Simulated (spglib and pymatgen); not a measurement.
```
Y2B6Os
1.0
    9.15927     0.00000     0.00000
    0.00000    11.53005     0.00000
    0.00000     0.00000     3.65733
Y B Os
8 24 4
Direct
  0.32220   0.41380   0.00000
  0.67780   0.58620   0.00000
  0.82220   0.08620   0.00000
  0.17780   0.91380   0.00000
  0.94410   0.37360   0.00000
  0.05590   0.62640   0.00000
  0.44410   0.12640   0.00000
  0.55590   0.87360   0.00000
  0.55370   0.43260   0.50000
  0.44630   0.56740   0.50000
  0.05370   0.06740   0.50000
  0.94630   0.93260   0.50000
  0.74690   0.41990   0.50000
  0.25310   0.58010   0.50000
  0.24690   0.08010   0.50000
  0.75310   0.91990   0.50000
  0.79030   0.26710   0.50000
  0.20970   0.73290   0.50000
  0.29030   0.23290   0.50000
  0.70970   0.76710   0.50000
  0.63210   0.18600   0.50000
  0.36790   0.81400   0.50000
  0.13210   0.31400   0.50000
  0.86790   0.68600   0.50000
  0.98370   0.21310   0.50000
  0.01630   0.78690   0.50000
  0.48370   0.28690   0.50000
  0.51630   0.71310   0.50000
  0.61170   0.03100   0.50000
  0.38830   0.96900   0.50000
  0.11170   0.46900   0.50000
  0.88830   0.53100   0.50000
  0.63730   0.32150   0.00000
  0.36270   0.67850   0.00000
  0.13730   0.17850   0.00000
  0.86270   0.82150   0.00000
```

Q: Reduce this cell to its standard setting and name the space group.

A: Orthorhombic, point group mmm, Pearson symbol oP36; the primitive cell holds 36 atoms. Sites, in one of the equivalent choices of origin:

Space group Pbam (No. 55); a = 9.159 Å, b = 11.530 Å, c = 3.657 Å, α = β = γ = 90.00°

```json
[
 {"atom": "Y", "site": "4g", "symmetry": "..m", "x": "0.3222", "y": "0.4138", "z": "0.0000"},
 {"atom": "Y", "site": "4g", "symmetry": "..m", "x": "0.4441", "y": "0.1264", "z": "0.0000"},
 {"atom": "B", "site": "4h", "symmetry": "..m", "x": "0.0537", "y": "0.0674", "z": "0.5000"},
 {"atom": "B", "site": "4h", "symmetry": "..m", "x": "0.2469", "y": "0.0801", "z": "0.5000"},
 {"atom": "B", "site": "4h", "symmetry": "..m", "x": "0.2903", "y": "0.2329", "z": "0.5000"},
 {"atom": "B", "site": "4h", "symmetry": "..m", "x": "0.1321", "y": "0.3140", "z": "0.5000"},
 {"atom": "B", "site": "4h", "symmetry": "..m", "x": "0.4837", "y": "0.2869", "z": "0.5000"},
 {"atom": "B", "site": "4h", "symmetry": "..m", "x": "0.1117", "y": "0.4690", "z": "0.5000"},
 {"atom": "Os", "site": "4g", "symmetry": "..m", "x": "0.1373", "y": "0.1785", "z": "0.0000"}
]
```

The structure is the DFT-relaxed one (GGA, GGA+U or r2SCAN) of Materials Project entry mp-1201886. (spglib and pymatgen; tolerance 0.01 Å.)
